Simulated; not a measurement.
# Lattice dynamics of K3SBr (built on the sites of a database entry of K3BrO), part 2 of 3

How does K3SBr (built on the sites of a database entry of K3BrO) vibrate, and is this structure a minimum?

DFT PBEsol, scalar-relativistic, plane waves, PAW.

So far. Step 4 (Relaxing to small forces for the phonons): The forces vanish by symmetry and the pressure is 0.008 GPa, within the tolerances set. The cell now holds 41.09 Å³/atom. The relaxed cell has a = 5.901 Å (conventional setting).

The structure was built from a prototype and need not be the compound's stable phase.

### Step 5. Modes at Γ

The zone centre comes first: it holds the modes that light can see, as far as symmetry allows. The response to a homogeneous field gives the Born charges and the dielectric tensor, and its change with displacement the Raman tensors.

input.yaml reads:

```yaml
crystal:
  lattice:
    - [5.9008926545, 0.0, 0.0]
    - [0.0, 5.9008926545, 0.0]
    - [0.0, 0.0, 5.9008926545]
  atoms:
    - { symbol: K, position: [0.0, 0.0, 0.5] }
    - { symbol: K, position: [0.0, 0.5, 0.0] }
    - { symbol: K, position: [0.5, 0.0, 0.0] }
    - { symbol: Br, position: [0.5, 0.5, 0.5] }
    - { symbol: S, position: [0.0, 0.0, 0.0] }
kpoints:
  mp_grid: { grid: [4, 4, 4] }
hamiltonian:
  xc: pbesol
scf:
  occupations: { method: fixed }
output:
  eigenvalues: true
phonons:
  method: dfpt
  dielectric: true
  rigid_motions: translations
  raman: true
```

Command:

```console
dft run input.yaml --threads 8 --pin off --max-ram 14336MiB --backend cpu --events-out ev --progress --plain --runs-dir out
```

Numbers of over 12 decimals in the logs are rounded to 6 here.

Log:

```text
[...]
Crystal: 5 atoms, lattice volume = 205.472 Å³
Basis set: ecut = 420 eV, 3959 PW (Γ), exchange–correlation on 80×80×80 points (8 copies of the dense FFT grid, shifted against one another)
Bands: 25, of which v1, the nominal top of the filled ones, is band 20 counted from 1 (19 counted from 0)
Symmetry: 48 space group operations
k-points: 30 of 64 (irreducible under 2 space group operations, time reversal used)
[...]
SCF iter   1: F=—  HF=-8175.437363 eV  |F-HF|=—  |Δ(HF+E_count)|=         —  Δρ=2.33e-3  dr2=2.36e-2  ethr=1.77e-3  ⟨swp⟩=5.1  Hψ=3230  notcnv=0  defer=73
[...]
SCF iter   9: F=-8175.429697 eV  HF=-8175.429697 eV  |F-HF|=2.73e-12  |Δ(HF+E_count)|=  4.71e-10  Δρ=4.86e-8  dr2=5.88e-12  ethr=1.00e-12  ⟨swp⟩=14.2  Hψ=5204  notcnv=0
SCF 1 converged in 9 iterations: F = -8175.429697 eV  dr2 = 5.88e-12
[...]
DFPT response loops at Γ: preconditioner auto → Resta (q_TF=auto, 2.077 Å⁻¹)  ε∞=5.9 (no band partly filled); β = 1.00, the filter's whole step (`scf.mixing.beta` (0.50) is not read by the response loops at its default; to damp them type it under 1.00, their step now; it binds the ground state too); Broyden in place of MSR1
── the response to a field inside a basis, on 6×6×6 k-points: an SCF that follows is theirs, and a resumed run solves both again ──
Bands: 21, of which v1, the nominal top of the filled ones, is band 20 counted from 1 (19 counted from 0)
k-points: 10 of 216
[...]
Eigensolver: Dense (10 Hₖ)
SCF iter   1: F=—  HF=-8175.422478 eV  |F-HF|=—  |Δ(HF+E_count)|=         —  Δρ=4.84e-5  dr2=2.16e-6  ethr=1.00e-1
[...]
SCF iter   6: F=-8175.422481 eV  HF=-8175.422481 eV  |F-HF|=2.55e-11  |Δ(HF+E_count)|=  4.07e-10  Δρ=3.59e-8  dr2=3.42e-12  ethr=1.00e-12
SCF 1 converged in 6 iterations: F = -8175.422481 eV  dr2 = 3.42e-12
[...]
SCF converged after 9 iterations
Free energy (F): -8175.429697 eV
[...]
Internal energy: -8175.429697 eV  (E = F + TS)
E sigma→0 (E₀):  -8175.429697 eV
Fermi energy:    1.807264 eV
[...]
--- Band table (eV; the first three rows and the last of 30) ---
  k-point 0: bands = [... 16 lower, -0.0467, 1.8073, 1.8073, 1.8073, 3.5138, 5.7067, 5.7067, 6.5403, ... 1 higher]
  k-point 1: bands = [... 16 lower, -0.0476, 1.3665, 1.7559, 1.7559, 4.0684, 5.8735, 6.0039, 6.7034, ... 1 higher]
  k-point 2: bands = [... 16 lower, -0.0484, 1.0031, 1.7066, 1.7066, 4.9366, 5.4884, 6.4611, 6.9427, ... 1 higher]
  k-point 29: bands = [... 16 lower, -0.1471, 0.9070, 0.9070, 0.9070, 6.4297, 6.5257, 6.5257, 6.5257, ... 1 higher]
--- Phonons (Γ-DFPT): 4 representative perturbations + reference, on 30 of 64 k-points (Σ response iterations 12) ---
  k mesh reduced under 2 symmetry operations, with k and −k counted as one. Each operation leaves every solved perturbation unchanged. A smaller set is not considered because the run solves the response to a homogeneous field
  ASR residual: 1.191e-4 → 0.000e0 eV/Å²; symmetrization residual: 4.504e-6 eV/Å²
  ASR residual per site (eV/Å²): 3.99e-5 3.99e-5 3.99e-5 1.03e-4 1.19e-4
  Γ frequencies (cm⁻¹): -50.91 -50.91 -50.91 -32.37 -32.37 -32.37 0.00 0.00 0.00 88.35 88.35 88.35 241.94 241.94 241.94
  ε∞ (high-frequency dielectric tensor):
        2.726919     0.000000     0.000000
        0.000000     2.726919     0.000000
        0.000000     0.000000     2.726919
  softest optical mode at Γ: -50.91 cm⁻¹; the repairs (sum rule, projections) moved no ω² at Γ by more than (1.26 cm⁻¹)²
  Born effective charges Z* (e; rows j = field, columns β = displacement):
    site 0:
         1.00382   -0.00000   -0.00000
        -0.00000    1.00382    0.00000
         0.00000    0.00000    1.27704
    site 1:
         1.00382   -0.00000   -0.00000
        -0.00000    1.27704    0.00000
         0.00000    0.00000    1.00382
    site 2:
         1.27704    0.00000   -0.00000
         0.00000    1.00382   -0.00000
         0.00000    0.00000    1.00382
    site 3:
        -1.31793   -0.00000   -0.00000
         0.00000   -1.31793    0.00000
        -0.00000    0.00000   -1.31793
    site 4:
        -1.96675    0.00000    0.00000
        -0.00000   -1.96675    0.00000
         0.00000    0.00000   -1.96675
  Z* charge neutrality: 1.045e-3 e pre-enforcement
  solved inside a basis spanned on kpoints, on 6×6×6 k-points: ε∞ is read to err by 8.1e-3, Z* by 1.0e-2 e (field_mesh: kpoints solves on kpoints); Z* is corrected for what the basis lacks
  Raman tensors (in the event stream and the table raman_tensors.tsv): an entry may err by 4.3e-3 Å², one of the second-order susceptibility by 1.1e-19 pm/V (basis, points and sum rule); their sum over the sites missed zero by 1.134e-19 Å² ahead of its enforcement
  optical modes at Γ without the LO–TO term, one row a degenerate level:
      ω (cm⁻¹)  modes    IR ((D/Å)²/amu)  static Raman (Å⁴/amu)  depolarisation
        -50.91      3             4.9950                 0.0000               —
        -32.37      3             0.0000                 0.0000               —
         88.35      3             1.4316                 0.0000               —
        241.94      3             9.8830                 0.0000               —
  optical modes at Γ + LO–TO along q̂ = [1.0000, 0.0000, 0.0000]:
      ω (cm⁻¹)  modes    IR ((D/Å)²/amu)  static Raman (Å⁴/amu)  depolarisation
        -50.91      2             3.3300                 0.0000               —
        -32.37      3             0.0000                 0.0000               —
         39.98      1             0.6375                 0.0000               —
         88.35      2             0.9544                 0.0000               —
        100.93      1             0.7198                 0.0000               —
        241.94      2             6.5886                 0.0000               —
        269.56      1             4.0792                 0.0000               —
  optical modes at Γ + LO–TO along q̂ = [0.0000, 1.0000, 0.0000]:
      ω (cm⁻¹)  modes    IR ((D/Å)²/amu)  static Raman (Å⁴/amu)  depolarisation
        -50.91      2             3.3300                 0.0000               —
        -32.37      3             0.0000                 0.0000               —
         39.98      1             0.6375                 0.0000               —
         88.35      2             0.9544                 0.0000               —
        100.93      1             0.7198                 0.0000               —
        241.94      2             6.5886                 0.0000               —
        269.56      1             4.0792                 0.0000               —
  optical modes at Γ + LO–TO along q̂ = [0.0000, 0.0000, 1.0000]:
      ω (cm⁻¹)  modes    IR ((D/Å)²/amu)  static Raman (Å⁴/amu)  depolarisation
        -50.91      2             3.3300                 0.0000               —
        -32.37      3             0.0000                 0.0000               —
         39.98      1             0.6375                 0.0000               —
         88.35      2             0.9544                 0.0000               —
        100.93      1             0.7198                 0.0000               —
        241.94      2             6.5886                 0.0000               —
        269.56      1             4.0792                 0.0000               —
```

Run time: 71 s. Hardware: 8 threads of Arm Neoverse V2, shared host; peak memory 2.8 GiB; 7.2 min of CPU time.

The column dr2 measures how far the density is from self-consistency, as an energy; F and HF (Harris–Foulkes) agree once it is small.

Numbers from this step:

```yaml
sum_rule_residual_before_enforcement: 1.19e-4 eV/Å²
miss_of_the_charge_sum_rule: 0.001045 e
estimated_error_of_the_dielectric_tensor: 0.008061
estimated_error_of_the_born_charges: 0.01017 e
point_group: m-3m
highest_optical_mode_at_the_zone_centre_no_lo_to_term: 241.9 cm⁻¹
lowest_optical_zone_centre_mode: -50.91 cm⁻¹
mean_high_frequency_dielectric_constant: 2.727
largest_born_charge_third_of_the_trace: -1.967 e
top_of_the_zone_centre_spectrum_with_the_field: 269.6 cm⁻¹
```

Without the LO-TO term. Patterns of degenerate modes are one choice out of their space. Modes at Γ, with each element's share of the kinetic energy (negative means imaginary):

| mode | frequency (cm⁻¹) | symmetry | K % | Br % | S % |
| --- | --- | --- | --- | --- | --- |
| 1 | -50.9 | T1u | 46 | 54 | 0 |
| 2 | -50.9 | T1u | 46 | 54 | 0 |
| 3 | -50.9 | T1u | 46 | 54 | 0 |
| 4 | -32.4 | T2u | 100 | 0 | 0 |
| 5 | -32.4 | T2u | 100 | 0 | 0 |
| 6 | -32.4 | T2u | 100 | 0 | 0 |
| 7 | 0.0 | acoustic | 51 | 35 | 14 |
| 8 | 0.0 | acoustic | 51 | 35 | 14 |
| 9 | 0.0 | acoustic | 51 | 35 | 14 |
| 10 | 88.3 | T1u | 53 | 11 | 36 |
| 11 | 88.3 | T1u | 53 | 11 | 36 |
| 12 | 88.3 | T1u | 53 | 11 | 36 |
| 13 | 241.9 | T1u | 50 | 0 | 50 |
| 14 | 241.9 | T1u | 50 | 0 | 50 |
| 15 | 241.9 | T1u | 50 | 0 | 50 |

Displacements in mode 2 (-50.9 cm⁻¹), the largest set to 1:
```
K1  -0.01 -0.04 -0.15
K2  -0.01 -0.01 -0.93
K3   0.00 -0.04 -0.93
Br4  0.01  0.04  1.00
S5   0.00  0.00 -0.05
```

Displacements in mode 13 (241.9 cm⁻¹), the largest set to 1:
```
K1   0.00  0.00 -0.90
K2   0.00  0.03  0.04
K3   0.00  0.00  0.04
Br4  0.00  0.00 -0.01
S5   0.00 -0.03  1.00
```

Optical modes at the zone centre, without and with the macroscopic field of the longitudinal modes; each column is sorted by frequency, so a row need not hold one and the same mode. Modes with and without the field, by row:

| rank among optical modes | no field (cm⁻¹) | q along (1, 0, 0) (cm⁻¹) |
| --- | --- | --- |
| 1 | -50.9 | -50.9 |
| 2 | -50.9 | -50.9 |
| 3 | -50.9 | -32.4 |
| 4 | -32.4 | -32.4 |
| 5 | -32.4 | -32.4 |
| 6 | -32.4 | 40 |
| 7 | 88.3 | 88.3 |
| 8 | 88.3 | 88.3 |
| 9 | 88.3 | 100.9 |
| 10 | 241.9 | 241.9 |
| 11 | 241.9 | 241.9 |
| 12 | 241.9 | 269.6 |

Born charge (rows field, columns displacement) (e), principal values of the symmetric part by kind of site:

| atom | atoms with these values | low | middle | high | mean |
| --- | --- | --- | --- | --- | --- |
| K1 | 3 | 1.00 | 1.00 | 1.28 | 1.09 |
| Br4 | 1 | -1.32 | -1.32 | -1.32 | -1.32 |
| S5 | 1 | -1.97 | -1.97 | -1.97 | -1.97 |

In full for K1:

```
1.00 0.00 0.00
0.00 1.00 0.00
0.00 0.00 1.28
```

High-frequency dielectric tensor:

```
2.73 0.00 0.00
0.00 2.73 0.00
0.00 0.00 2.73
```

Transverse modes; imaginary modes are left out. Lines of the infrared spectrum (strongest = 100):

| position (cm⁻¹) | label | relative intensity |
| --- | --- | --- |
| 88 | T1u | 14 |
| 242 | T1u | 100 |

Before it was imposed, the acoustic sum rule was missed by 1.2e-4 eV/Å² and the charge sum rule by 0.0010 e. Small misses are needed for a sound result but don't prove that mesh and cutoff are converged. The lowest optical mode is imaginary, 50.9i cm⁻¹, so the energy falls along it.

[end of part 2 of 3]

[Logs are printed without paths, hosts, clocks, repeated set-up lines and the standing remarks that a program may print on its own settings, such as how far it seeks lower states.]

[Hosts, paths, dates, database ids (printed as entryN), source tags and the programs' standing remarks are cut or masked in the printed files.]
